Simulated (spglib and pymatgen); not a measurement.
KEuPS4: one structure

```cif
data_Eu4K4P4S16
_chemical_formula_sum 'K4 Eu4 P4 S16'
_space_group_name_H-M_alt 'Pnma'
_space_group_IT_number 62
_space_group_name_Hall '-P 2ac 2n'
_cell_length_a 16.85894
_cell_length_b 6.64550
_cell_length_c 6.54061
_cell_angle_alpha 90.000
_cell_angle_beta 90.000
_cell_angle_gamma 90.000
loop_
_atom_site_label
_atom_site_type_symbol
_atom_site_symmetry_multiplicity
_atom_site_Wyckoff_symbol
_atom_site_fract_x
_atom_site_fract_y
_atom_site_fract_z
_atom_site_occupancy
K1 K 4 c 0.21172 0.25000 0.48145 1
Eu1 Eu 4 c 0.47797 0.25000 0.29196 1
P1 P 4 c 0.09808 0.75000 0.27914 1
S1 S 4 c 0.33230 0.25000 0.03469 1
S2 S 8 d 0.12139 0.50167 0.10043 1
S3 S 4 c 0.02198 0.25000 0.65576 1
```

Q: Which lines does a powder of this crystal give with Ag Kα radiation (λ = 0.560885 Å)?

A: Simulated powder pattern, Ag Kα, λ = 0.560885 Å (kinematic, ideal powder, no thermal factors, no anomalous dispersion; the 30 strongest lines at most, above 1 %, up to 2θ = 30°):

| 2θ (°) | I/Imax (%) | hkl |
|---|---|---|
| 3.81 | 100 | (200) |
| 6.16 | 21 | (210) |
| 6.90 | 26 | (011) |
| 7.88 | 37 | (211) |
| 9.04 | 11 | (410) |
| 9.68 | 33 | (020) |
| 10.29 | 35 | (411) |
| 10.41 | 19 | (220) |
| 10.56 | 42 | (202) |
| 11.13 | 21 | (112) |
| 11.78 | 10.0 | (511) |
| 12.29 | 19 | (321) |
| 12.34 | 31 | (420) |
| 12.38 | 19 | (312) |
| 12.46 | 8.7 | (402) |
| 12.47 | 22 | (601) |
| 13.38 | 15 | (611) |
| 13.82 | 8.2 | (022) |
| 14.34 | 38 | (222) |
| 15.89 | 9.0 | (612) |
| 16.03 | 11 | (213) |
| 16.07 | 14 | (801) |
| 17.17 | 9.2 | (431) |
| 18.80 | 16 | (821) |
| 19.44 | 12 | (040) |
| 20.44 | 12 | (114) |
| 21.15 | 8.1 | (233)+(314) |
| 22.07 | 11 | (10 2 1) |
| 22.17 | 11 | (242)+(732) |
| 23.16 | 11 | (641)+(442) |

The structure is the DFT-relaxed one (GGA, GGA+U or r2SCAN) of Materials Project entry mp-628735. Worked out with spglib and pymatgen to 0.01 Å.
